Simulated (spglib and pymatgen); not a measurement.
Simulated powder pattern, Cu Kα, λ = 1.54184 Å (kinematic, ideal powder, no thermal factors, no anomalous dispersion; the 14 strongest lines at most, above 1 %, up to 2θ = 90°):

| 2θ (°) | I/Imax (%) |
|---|---|
| 19.25 | 29 |
| 20.52 | 100 |
| 25.70 | 30 |
| 32.31 | 82 |
| 34.44 | 28 |
| 36.67 | 29 |
| 39.08 | 12 |
| 41.74 | 17 |
| 42.38 | 32 |
| 47.36 | 12 |
| 51.19 | 19 |
| 52.83 | 10 |
| 54.66 | 18 |
| 63.30 | 23 |

Q: To which candidate does the pattern belong?
A. NaHg3, Pm-3m (No. 221), a = b = c = 4.6406 Å, α = β = γ = 90.00°
B. Na3Hg, I4/mmm (No. 139), a = b = 4.9017 Å, c = 9.2198 Å, α = β = γ = 90.00°
C. K3Na, Pm-3m (No. 221), a = b = c = 6.3693 Å, α = β = γ = 90.00°
D. Na3Hg, P6₃/mmc (No. 194), a = b = 6.9287 Å, c = 5.4426 Å, α = β = 90.00°, γ = 120.00°

A: B, Na3Hg, I4/mmm (No. 139), a = b = 4.9017 Å, c = 9.2198 Å, α = β = γ = 90.00°

Other candidates: K3Na, DFT-relaxed, Materials Project mp-1184844; Na3Hg, DFT-relaxed, Materials Project mp-1186058; NaHg3, DFT-relaxed, Materials Project mp-1186137.

Coordinates from mp-1186050 of the Materials Project (computed, not measured). (spglib and pymatgen; tolerance 0.01 Å.)
